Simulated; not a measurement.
Job for the program: R-CCSD(T)/cc-pVTZ on C3H4O (SMILES C=CC=O), a point of a torsion scan.

Input for the program:
```yaml
crystal:
  periodic: [false, false, false]
  atoms:
    - {symbol: C, position_ang: [1.21724660, 0.05844025, -0.07550219]}
    - {symbol: C, position_ang: [0.04388313, -0.41372105, 0.30250041]}
    - {symbol: C, position_ang: [-1.25439913, 0.15726502, -0.12776798]}
    - {symbol: O, position_ang: [-1.95351244, -0.28310950, -0.99528460]}
    - {symbol: H, position_ang: [1.30079871, 0.92354717, -0.71247044]}
    - {symbol: H, position_ang: [2.14094144, -0.40024468, 0.23376188]}
    - {symbol: H, position_ang: [-0.03722808, -1.30117321, 0.91763096]}
    - {symbol: H, position_ang: [-1.54457288, 1.07404620, 0.43075242]}
basis:
  gaussian:
    orbitals: cc-pVTZ
magnetization: {spin_polarized: false}
correlation: {method: ccsd_t, electrons: outside_noble_gas}
scf: {lower_state_search: off}
```

The head of its log:

```
WARN dft: RAYON_NUM_THREADS=2 ignored (pool sized by the plan → 2); use --threads N
Functional definition: HF
these checks for a lower state are left out or cut short: stability, starts, cluster_reference, orbital_swaps, neighbouring_geometries, increment
integrals: 0.56 GiB planned
1015 factors; integrals over basis functions are off by at most 7.1e-4 eV
mean field: 0.41 GiB planned
mean field evaluation 1: about -5189.3027 eV, gradient 3.8e1 eV
mean field evaluation 2: about -5189.3055 eV, gradient 3.8e1 eV
mean field evaluation 4: about -5192.4451 eV, gradient 4.6e0 eV
mean field evaluation 8: about -5192.5162 eV, gradient 4.3e-1 eV
mean field -5192.51773582 eV, -190.8215071765 hartree, gradient 4.4e-6 eV, S^2 0.000000; 0 other end points of the search recorded, 0 dependent functions left out
4 core orbitals not correlated
reference -5192.51773582 eV, -190.8215071765 hartree; 11, 11 occupied and 161, 161 virtual orbitals, 1015 factors
```

**Question.** What total energy does the run end on?

**Answer.** -191.5840 hartree (reference determinant -190.8215, T1 diagnostic 0.014).
